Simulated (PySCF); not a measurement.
Gas-phase reaction: Al(CH₃)₂NH₂ + 2 (CH₃)₃N ⇌ AlH₃.NH₃ + 2 C₄H₁₀ (n-butane) + N₂

Method: PySCF energies plus ideal-gas RRHO corrections (1 bar). † marks an energy on the PBE0/def2-TZVP geometry and frequencies; other levels use their own. All species are closed-shell singlets. B3LYP is the form with VWN-RPA correlation. Adducts (AlH₃.NH₃) have no counterpoise correction, and HF, PBE, BLYP, B3LYP and PBE0 lack dispersion. Al(CH₃)₂NH₂, AlH₃.NH₃: computed as isolated molecules; such fragments, hydroxides, amides, oligomers or adducts are transient or little studied in the gas.

ωB97X-V/def2-TZVP† gives ΔH°(298 K) = -91 kJ.

Question: What do B3LYP/def2-TZVP†, PBE/def2-SVP, PBE0/def2-TZVP give?

Answer: B3LYP/def2-TZVP†: -93 kJ; PBE/def2-SVP: -72 kJ; PBE0/def2-TZVP: -70 kJ. For scale, ΔH°(298 K) is -91 kJ at this level, -89 kJ at ωB97M-V/def2-TZVP†, and runs from -183 to 17 kJ over the 17 levels computed.
